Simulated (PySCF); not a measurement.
Gas-phase reaction: 3 In(CH3)3 + C3H6 (cyclic) → 3 InCH3 + 3 C3H8

Computed with PySCF and rigid-rotor harmonic-oscillator thermochemistry at 1 bar. † marks an energy on the PBE0/def2-TZVP geometry and frequencies; other levels use their own. MP2 freezes the core. All species are closed-shell singlets. B3LYP is the form with VWN-RPA correlation. In: scalar-relativistic def2 core potential, no spin-orbit coupling. InCH3: computed as isolated molecules; such fragments, hydroxides, amides, oligomers or adducts are transient or little studied in the gas. MP2 isn't extrapolated to the basis-set limit.

| level | ΔH°(298 K), kJ |
|---|---|
| B3LYP/def2-TZVP† | ___ |
| MP2/def2-TZVPP† | -83 |
| PBE/def2-SVP | ___ |
| PBE/def2-TZVP† | ___ |
| PBE0/def2-TZVP | -133 |
| r2SCAN/def2-TZVP† | -108 |

Question: What belongs in the gaps?

Answer: 
- B3LYP/def2-TZVP†, ΔH°(298 K), kJ: -201
- PBE/def2-SVP, ΔH°(298 K), kJ: -193
- PBE/def2-TZVP†, ΔH°(298 K), kJ: -144
